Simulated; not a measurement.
DFT, PBE, plane waves, the program's default PAW files: N2, long cell, atoms displaced (from the phase in space group 194, mp-672233) (N24), 24 atoms. Basis and mesh were picked for this test and aren't claimed converged.

```json
{
  "cell": "4.17, 4.17, 42.04 Å; 90, 90, 120°",
  "distance_to_the_nearest_atom": "1.01 to 1.17 Å",
  "task": "single point",
  "k mesh": "4×4×1",
  "hamiltonian.xc": "pbe",
  "kind_of_files": "paw",
  "scf.occupations.method": "fermi_dirac",
  "scf.occupations.width": "0.05 eV",
  "output.forces": "true",
  "binding of workers (--pin)": "off",
  "k-point pools (--kpoint-pools)": "1",
  "memory maximum (--max-ram)": "8GiB",
  "accuracy": "medium (default)",
  "basis.precision": "auto (default)",
  "basis.xc_grid": "2 (default)",
  "scf.eigensolver.kind": "auto (default)",
  "scf.convergence.dr2_threshold": "6.32189e-07 (default)",
  "scf.lower_state_search": "light (default)",
  "k-points after symmetry": "10",
  "bands_at_the_start": "84",
  "electrons": "120",
  "plane waves at Γ": "12195",
  "cutoff (eV)": "420",
  "FFT grid": "30×30×288",
  "symmetry_operations": "1"
}
```

Settings of this run: scf.mixing.algorithm = auto, scf.mixing.preconditioner = kerker, scf.algorithm = auto; 4 threads.

```
iteration  dr2 (eV)    Hψ
---------  --------  ----
1           1.53e-1  3399
2           4.44e-2  1532
3           3.02e-2  1234
4           5.87e-3  1193
5           3.76e-3  1082
6           3.38e-3   819
7           2.01e-3   707
8           1.26e-3  1142
9           5.44e-4  1147
10          2.48e-4   850
11          2.26e-4   800
12          1.80e-4   828
13          1.45e-4   781
14          1.11e-4   795
…                 …     …
20          5.09e-5   646
21          4.19e-5   652
22          4.42e-5   766
23          3.62e-5   656
24          2.99e-5   649
25          2.18e-5   660
26          2.44e-5   858
27          1.63e-5   849
…                 …     …
31          7.91e-6   696
32          7.08e-6   646
33          5.73e-6   646
34          4.96e-6   653
35          3.43e-6   795
36          1.68e-6  1176
37          1.26e-6  1176
38          4.89e-7  2691
```

It converged after 38 SCF iterations (all cycles of the run, searches included).

**Question.** The cycle is slow. Which setting should be changed?

**Answer.** This is not unique; one that fits is scf.mixing.preconditioner = auto (default) (9 SCF iterations (all cycles of the run, searches included)) or scf.mixing.preconditioner = local_kerker (9 SCF iterations (all cycles of the run, searches included)) or scf.mixing.preconditioner = resta (9 SCF iterations (all cycles of the run, searches included)) or scf.mixing.preconditioner = none (10 SCF iterations (all cycles of the run, searches included)) or scf.mixing.preconditioner = kerker_dos (10 SCF iterations (all cycles of the run, searches included)) or scf.mixing.preconditioner = ldos (11 SCF iterations (all cycles of the run, searches included)), all else kept. The other changes of this size gave: scf.mixing.algorithm = broyden (40). The first change moves the result by: energy under 0.001 meV/atom, forces (largest component) 0.23 meV/Å. Counts are of single runs.

Keys are those of the program.
